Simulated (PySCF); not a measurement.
Gas-phase reaction: 4 SiH3 + C4H6 (butadiene) = 3 H2CSiH2 + CH3SiH3

Computed with PySCF and rigid-rotor harmonic-oscillator thermochemistry at 1 bar. † marks an energy on the PBE0/def2-TZVP geometry and frequencies. CCSD(T) freezes the core. Open shells (unrestricted): SiH3 (multiplicity 2); the rest are closed-shell singlets. B3LYP is the form with VWN-RPA correlation. H2CSiH2: computed as isolated molecules; such fragments, hydroxides, amides, oligomers or adducts are transient or little studied in the gas. CCSD(T) isn't extrapolated to the basis-set limit; its ΔH°(298 K) is -274.8 kJ in def2-SVP and -330.6 kJ in def2-TZVPP. The harmonic model lacks anharmonicity and excited electronic states, which grow with temperature; levels with a mode under 35 cm⁻¹ are left out. Internal rotation in C4H6 (butadiene), CH3SiH3 is treated as a harmonic vibration of one conformer, which makes the entropy rough.

ΔH° and ΔS° at 298 K: B3LYP/def2-TZVP† -302 kJ, -154 J/K; BLYP/def2-TZVP† -308 kJ, -154 J/K; CCSD(T)/def2-SVP† -275 kJ, -154 J/K; ωB97M-V/def2-TZVP† -356 kJ, -154 J/K.

Q: With the heat capacities included, give log10 K (1 bar) at 500, 600, 800, 1200, 2500 K from B3LYP/def2-TZVP†, BLYP/def2-TZVP†, CCSD(T)/def2-SVP†, ωB97M-V/def2-TZVP†.

A: 
```
T (K)  B3LYP/def2-TZVP†  BLYP/def2-TZVP†  CCSD(T)/def2-SVP†  ωB97M-V/def2-TZVP†
-----  ----------------  ---------------  -----------------  ------------------
500                23.6             24.1               20.7                29.2
600                18.4             18.8               16.0                23.0
800                11.9             12.2               10.1                15.3
1200                5.5              5.7                4.2                 7.8
2500               -1.0             -0.9               -1.6                 0.1
```
